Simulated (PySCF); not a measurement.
Gas-phase reaction: C₄H₁₀ (isobutane) + C₂H₂ (acetylene) ⇌ 3 C₂H₄

Energies from PySCF (xtb for GFN2), thermal terms from the rigid-rotor harmonic-oscillator model, ideal gas at 1 bar. 'Table' is the NASA 1993 thermochemical table (part measured, part estimated). † marks an energy on the PBE0/def2-TZVP geometry and frequencies; other levels use their own. MP2 and CCSD(T) freeze the core. All species are closed-shell singlets. B3LYP is the form with VWN-RPA correlation. MP2 isn't extrapolated to the basis-set limit; its ΔH°(298 K) is 99.3 kJ in def2-SVP and 89.1 kJ in def2-TZVPP. CCSD(T) isn't extrapolated to the basis-set limit. The harmonic model lacks anharmonicity and excited electronic states, which grow with temperature; levels with a mode under 35 cm⁻¹ are left out. Internal rotation in C₄H₁₀ (isobutane) is treated as a harmonic vibration of one conformer, which makes the entropy rough.

| level | ΔH°(298 K), kJ | minus table | ΔG°(800 K), kJ |
|---|---|---|---|
| table | 64.3 | - | -60.5 |
| B3LYP/def2-TZVP† | 28.1 | -36.2 | -99.0 |
| BLYP/def2-TZVP† | 10.2 | -54.1 | -116.9 |
| CCSD(T)/def2-SVP† | 68.5 | 4.2 | -58.6 |
| GFN2-xTB | 143.4 | 79.1 | 18.0 |
| MP2/def2-SVP† | 99.3 | 35.0 | -27.8 |
| PBE0/def2-SVP† | 75.5 | 11.2 | -51.7 |
| PBE0/def2-TZVP | 62.6 | -1.7 | -64.5 |
| r2SCAN/def2-TZVP† | 61.1 | -3.2 | -66.0 |
| ωB97M-V/def2-TZVP† | 64.2 | -0.1 | -62.9 |
| ωB97X-V/def2-TZVP† | 71.7 | 7.4 | -55.5 |
